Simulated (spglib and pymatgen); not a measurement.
LuGa₂Ni structure problem

This cell was written in a non-standard basis with a shifted origin.

```yaml
crystal:
  lattice:
    - [2.05980, -4.92074, 0.00000]
    - [0.00000, 9.84148, 6.58607]
    - [0.00000, 0.00000, 6.58607]
  atoms:
    - { symbol: Ga, position: [0.90273, 0.65729, 0.81457] }
    - { symbol: Ga, position: [0.90273, 0.37869, 0.59317] }
    - { symbol: Ga, position: [0.90273, 0.65729, 0.20935] }
    - { symbol: Ga, position: [0.90273, 0.37869, 0.98795] }
    - { symbol: Lu, position: [0.90273, 0.09313, 0.07612] }
    - { symbol: Lu, position: [0.90273, 0.94285, 0.72640] }
    - { symbol: Ni, position: [0.90273, 0.22594, 0.44331] }
    - { symbol: Ni, position: [0.90273, 0.81004, 0.35921] }
```

Task: Determine the space group and list the independent atoms.

Result: Orthorhombic, point group mmm, Pearson symbol oS16; the primitive cell holds 8 atoms. Sites, in one of the equivalent choices of origin:

Space group Cmcm (No. 63); a = 4.120 Å, b = 9.841 Å, c = 6.586 Å, α = β = γ = 90.00°

```
atom  site  symmetry       x       y       z
----  ----  --------  ------  ------  ------
Lu      4c       m2m  0.0000  0.5751  0.2500
Ga      8f       m..  0.0000  0.1393  0.5526
Ni      4c       m2m  0.0000  0.2921  0.2500
```

Coordinates from mp-1025552 of the Materials Project (computed, not measured). By spglib and pymatgen, symprec 0.01 Å.
